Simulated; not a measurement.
**Ge (diamond structure), cut as (100) film, 12 layers, dihydride, Ge12H4: gap against strain**

Method: PBE (plane waves to 420 eV, PAW).

Model cells with vacuum, atoms relaxed in the symmetry of the start, in-plane lattice strained and held; no spin polarisation, no spin-orbit coupling. All 6 runs at hand. Cells whose bonds changed on relaxing and cells without a resolved gap are not counted.

```csv
strain ε (%),Kohn-Sham gap (eV),fit,residual
-4.0,0.590,0.588,0.002
-2.0,0.641,0.645,-0.004
0.0,0.643,0.646,-0.003
1.0,0.637,0.626,0.011
2.0,0.585,0.591,-0.006
```

Least squares on these 5 rows with a + b·ε + c·ε² gives a = 0.6461, b = -0.01349, c = -0.006991; the standard error (residuals over rows less coefficients) is 0.0099 eV. It is the least of the forms tried; the others: a + b·ε, 0.0335 eV. The chosen form's error is 34 % of the rows' own spread, so it follows them only loosely.

One run of the series is withheld: strain ε (%) -1.0. What does the fit predict for it, and what does the run give?

The fit gives 0.653 eV; the run gives 0.649 eV. The fit is high by 0.004 eV, within twice its standard error.
